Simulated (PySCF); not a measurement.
Gas-phase reaction: 4 CCl3F ⇌ C2Cl4 + 4 F + 2 CCl4

Method: PySCF energies plus ideal-gas RRHO corrections (1 bar). 'Table' is the NASA 1993 thermochemical table (part measured, part estimated). † marks an energy on the PBE0/def2-TZVP geometry and frequencies; other levels use their own. MP2 and CCSD(T) freeze the core. Open shells (unrestricted): F (multiplicity 2, electronic degeneracy 6); the rest are closed-shell singlets. Spin-orbit splitting is ignored; it lowers the true energy and changes the entropy of F. MP2 isn't extrapolated to the basis-set limit; its ΔH°(298 K) is 1265.5 kJ in def2-SVP and 1302.5 kJ in def2-TZVPP. CCSD(T) isn't extrapolated to the basis-set limit; its ΔH°(298 K) is 1191.3 kJ in def2-SVP and 1227.2 kJ in def2-TZVPP. The harmonic model lacks anharmonicity and excited electronic states, which grow with temperature; levels with a mode under 35 cm⁻¹ are left out. Soft modes under 120 cm⁻¹ make the harmonic entropy rough for C2Cl4. The table's entry may be an old estimate for CCl3F, C2Cl4 (not checked at source).

```json
[
 {"level": "table", "ΔH°(298 K), kJ": "1253.5", "minus table": "-", "ΔG°(2500 K), kJ": "309.8"},
 {"level": "BLYP/def2-TZVP†", "ΔH°(298 K), kJ": "1301.8", "minus table": "48.3", "ΔG°(2500 K), kJ": "353.2"},
 {"level": "CCSD(T)/def2-SVP†", "ΔH°(298 K), kJ": "1191.3", "minus table": "-62.2", "ΔG°(2500 K), kJ": "242.7"},
 {"level": "CCSD(T)/def2-TZVPP†", "ΔH°(298 K), kJ": "1227.2", "minus table": "-26.3", "ΔG°(2500 K), kJ": "278.6"},
 {"level": "HF/def2-TZVP†", "ΔH°(298 K), kJ": "772.9", "minus table": "-480.6", "ΔG°(2500 K), kJ": "-175.6"},
 {"level": "MP2/def2-TZVPP†", "ΔH°(298 K), kJ": "1302.5", "minus table": "49.0", "ΔG°(2500 K), kJ": "354.0"},
 {"level": "PBE/def2-SVP", "ΔH°(298 K), kJ": "1432.2", "minus table": "178.7", "ΔG°(2500 K), kJ": "483.6"},
 {"level": "PBE/def2-TZVP†", "ΔH°(298 K), kJ": "1364.3", "minus table": "110.8", "ΔG°(2500 K), kJ": "415.7"},
 {"level": "PBE0/def2-QZVP†", "ΔH°(298 K), kJ": "1266.0", "minus table": "12.5", "ΔG°(2500 K), kJ": "317.5"},
 {"level": "PBE0/def2-SVP†", "ΔH°(298 K), kJ": "1312.9", "minus table": "59.4", "ΔG°(2500 K), kJ": "364.3"},
 {"level": "PBE0/def2-TZVP", "ΔH°(298 K), kJ": "1268.0", "minus table": "14.5", "ΔG°(2500 K), kJ": "319.5"},
 {"level": "ωB97X-V/def2-TZVP†", "ΔH°(298 K), kJ": "1297.2", "minus table": "43.7", "ΔG°(2500 K), kJ": "348.7"}
]
```
